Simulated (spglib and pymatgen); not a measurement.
Simulated powder pattern, Co Kα, λ = 1.79026 Å (kinematic, ideal powder, no thermal factors, no anomalous dispersion; the 14 strongest lines at most, above 1 %, up to 2θ = 90°):

| 2θ (°) | I/Imax (%) |
|---|---|
| 29.22 | 100 |
| 33.26 | 55 |
| 33.28 | 69 |
| 33.33 | 40 |
| 33.34 | 45 |
| 36.25 | 20 |
| 36.30 | 42 |
| 36.51 | 49 |
| 38.36 | 32 |
| 40.57 | 21 |
| 43.11 | 17 |
| 43.26 | 27 |
| 47.09 | 23 |
| 67.59 | 16 |

Question: Which structure gives this pattern?
(A) Ba3Sn2, P4₃2₁2 (No. 96), a = b = 6.7062 Å, c = 18.0578 Å, α = β = γ = 90.00°
(B) As2Se3, P2₁/c (No. 14), a = 4.4907 Å, b = 10.3767 Å, c = 12.8293 Å, α = γ = 90.00°, β = 110.03°
(C) BaAs2, Pc (No. 7), a = 6.6531 Å, b = 12.7485 Å, c = 8.1728 Å, α = γ = 90.00°, β = 127.87°
(D) BaSi2, Pnma (No. 62), a = 9.0269 Å, b = 6.7873 Å, c = 11.6451 Å, α = β = γ = 90.00°

Answer: C, BaAs2, Pc (No. 7), a = 6.6531 Å, b = 12.7485 Å, c = 8.1728 Å, α = γ = 90.00°, β = 127.87°

Other candidates: BaSi2, DFT-relaxed, Materials Project mp-1477; Ba3Sn2, DFT-relaxed, Materials Project mp-1190176; As2Se3, DFT-relaxed, Materials Project mp-909.

Coordinates from mp-31243 of the Materials Project (computed, not measured). Worked out with spglib and pymatgen to 0.01 Å.
